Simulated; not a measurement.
Consider K2SiGeF6 (perovskite-derived) (P4/mmm).

```xyz
10
Lattice="4.2694 0.0000 0.0000 0.0000 4.2694 0.0000 0.0000 0.0000 8.4674" Properties=species:S:1:pos:R:3 pbc="T T T"
K     0.0000    0.0000    6.4159
K     0.0000    0.0000    2.0515
Si    2.1347    2.1347    0.0000
Ge    2.1347    2.1347    4.2337
F     2.1347    2.1347    6.4312
F     2.1347    2.1347    2.0362
F     2.1347    0.0000    0.0000
F     2.1347    0.0000    4.2337
F     0.0000    2.1347    0.0000
F     0.0000    2.1347    4.2337
```

The structure was relaxed with LDA. The runs that relaxed it are not among those shown. PAW set soft_2, made with PBE.

Gaps computed with an electronic-structure code without a self-energy: LDA 0.57 eV and LDA+SOC 0.48 eV.

Estimate the G0W0@LDA gap with 4×4×2 mesh, 460 empty bands, screening to 120 eV, default PAW files.

About 1.21 eV: on its mesh the run moves the gap from 0.55 eV by +0.66 eV. Spin-orbit coupling is not in that value; its −0.10 eV at the LDA level would bring it to about 1.11 eV. Bands and cutoff are finite, so the gap is not at the basis limit. The miss can reach some tenths of an eV and take either sign; the mesh is an error of its own. The 4×4×2 mesh is coarse for this cell (its supercell is 17 Å along the shortest edge). The RPA ε∞ on it, from the LDA start, is 19.77 and 21.91; such meshes misread the long-range screening, most where the gap is narrow. The many-body steps are scalar-relativistic: spin-orbit coupling is not in them.

Wall times in the study that this comes from, which may hold more runs than are used here (K2SiGeF6, 10 atoms, cutoff 420 eV), all on 4 threads of Arm Neoverse V2, shared host:

| run | level | k-mesh | empty bands | screening cutoff | frequencies | wall time |
| --- | --- | --- | --- | --- | --- | --- |
| SCF and bands | LDA | 6×6×4 | – | – | – | 7.7 s |
| G0W0 | LDA | 4×4×2 | 460 | 120 eV | contour deformation | 4.6 min |
| SCF and bands | LDA, spin-orbit | 6×6×4 | – | – | – | 44 s |

[Paths, hosts, dates, memory and timing lines, banners, echoed tables and standing remarks are left out of the program output.]

[Logs are printed without paths, hosts, clocks, repeated set-up lines and the standing remarks that a program may print on its own settings, such as how far it seeks lower states.]

[Runs of the session that timed out or met a known fault of the program may be left out.]

[Cells called generated may have been cut or substituted from an entry of the Crystallography Open Database or the Materials Project.]

[Hosts, paths, dates, database ids (printed as entryN), source tags and the programs' standing remarks are cut or masked in the printed files.]
